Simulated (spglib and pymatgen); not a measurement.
An unreduced description of a crystal follows.

```yaml
crystal:
  lattice:
    - [2.80418, 7.89402, 11.58960]
    - [-2.44899, 4.54888, -2.50583]
    - [-5.79407, 8.87802, 8.62216]
  atoms:
    - { symbol: Ba, position: [0.85699, 0.39995, 0.68070] }
    - { symbol: Ba, position: [0.35699, 0.69657, 0.88408] }
    - { symbol: Ba, position: [0.70251, 0.54209, 0.03856] }
    - { symbol: Ba, position: [0.20251, 0.24547, 0.83518] }
    - { symbol: Ho, position: [0.16126, 0.89444, 0.68621] }
    - { symbol: Ho, position: [0.17956, 0.19522, 0.38543] }
    - { symbol: Ho, position: [0.39824, 0.04760, 0.03305] }
    - { symbol: Ho, position: [0.66126, 0.81062, 0.27003] }
    - { symbol: Ho, position: [0.67956, 0.54644, 0.53421] }
    - { symbol: Ho, position: [0.87994, 0.39560, 0.18505] }
    - { symbol: Ho, position: [0.89824, 0.13142, 0.44923] }
    - { symbol: Ho, position: [0.37994, 0.74682, 0.33383] }
    - { symbol: O, position: [0.44208, 0.69866, 0.13109] }
    - { symbol: O, position: [0.20351, 0.74548, 0.83517] }
    - { symbol: O, position: [0.13862, 0.55441, 0.27614] }
    - { symbol: O, position: [0.44208, 0.20046, 0.13109] }
    - { symbol: O, position: [0.92088, 0.33687, 0.99388] }
    - { symbol: O, position: [0.94208, 0.56804, 0.26351] }
    - { symbol: O, position: [0.85599, 0.89796, 0.68269] }
    - { symbol: O, position: [0.63862, 0.60517, 0.72538] }
    - { symbol: O, position: [0.35599, 0.19656, 0.88409] }
    - { symbol: O, position: [0.61742, 0.37400, 0.45575] }
    - { symbol: O, position: [0.13862, 0.05461, 0.27614] }
    - { symbol: O, position: [0.42088, 0.88743, 0.44312] }
    - { symbol: O, position: [0.70351, 0.04408, 0.03657] }
    - { symbol: O, position: [0.92088, 0.83667, 0.99388] }
    - { symbol: O, position: [0.63862, 0.10537, 0.72538] }
    - { symbol: O, position: [0.11742, 0.24338, 0.58817] }
    - { symbol: O, position: [0.61742, 0.87580, 0.45575] }
    - { symbol: O, position: [0.11742, 0.74158, 0.58817] }
    - { symbol: O, position: [0.42088, 0.38763, 0.44312] }
    - { symbol: O, position: [0.94208, 0.06624, 0.26351] }
    - { symbol: Zn, position: [0.08803, 0.87928, 0.20137] }
    - { symbol: Zn, position: [0.97147, 0.26272, 0.81793] }
    - { symbol: Zn, position: [0.47147, 0.06276, 0.51789] }
    - { symbol: Zn, position: [0.58803, 0.67932, 0.90133] }
```

### Question
Determine the space group and list the independent atoms.

### Answer
Orthorhombic, point group mmm, Pearson symbol oP36; the primitive cell holds 36 atoms. Sites, in one of the equivalent choices of origin:

Space group Pnma (No. 62); a = 12.400 Å, b = 5.742 Å, c = 7.123 Å, α = 90.00°, β = 90.00°, γ = 90.00°

```csv
atom,site,symmetry,x,y,z
Ba,4c,.m.,0.1017,0.7500,0.0772
Ho,4c,.m.,0.0744,0.2500,0.3998
Ho,4c,.m.,0.2919,0.2500,0.1185
Zn,4c,.m.,0.1500,0.2500,0.8083
O,4c,.m.,0.1007,0.2500,0.0762
O,8d,1,0.2246,0.0001,0.3589
O,8d,1,0.0662,0.0009,0.6623
```

The structure is the DFT-relaxed one (GGA, GGA+U or r2SCAN) of Materials Project entry mp-6501. Analysis: spglib and pymatgen, 0.01 Å.
